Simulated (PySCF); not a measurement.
The group X on formyl-X is varied. Gas-phase values, no solvent. One relaxed conformer stands for each flexible species; it need not be the lowest. Strings in code marks are SMILES.

Level of theory: PySCF with PBE-D3(BJ)/def2-TZVP // B3LYP-D3(BJ)/def2-TZVP. All candidates: neutral, multiplicity 1. 

| Property | Value |
|---|---|
| HOMO | -6.45 eV |
| LUMO | -2.24 eV |
| HOMO–LUMO gap | 4.21 eV |

Which member has these values?
A. `O=C[SeH]` (O–C–Se–H torsion 180°)
B. `N#CCC=O`
C. `C=O`
D. `CC#CC=O`

A, `O=C[SeH]` (O–C–Se–H torsion 180°). The others give `N#CCC=O`: -6.81 eV, -2.89 eV, 3.92 eV; `C=O`: -6.19 eV, -2.53 eV, 3.65 eV; `CC#CC=O`: -6.07 eV, -2.77 eV, 3.31 eV
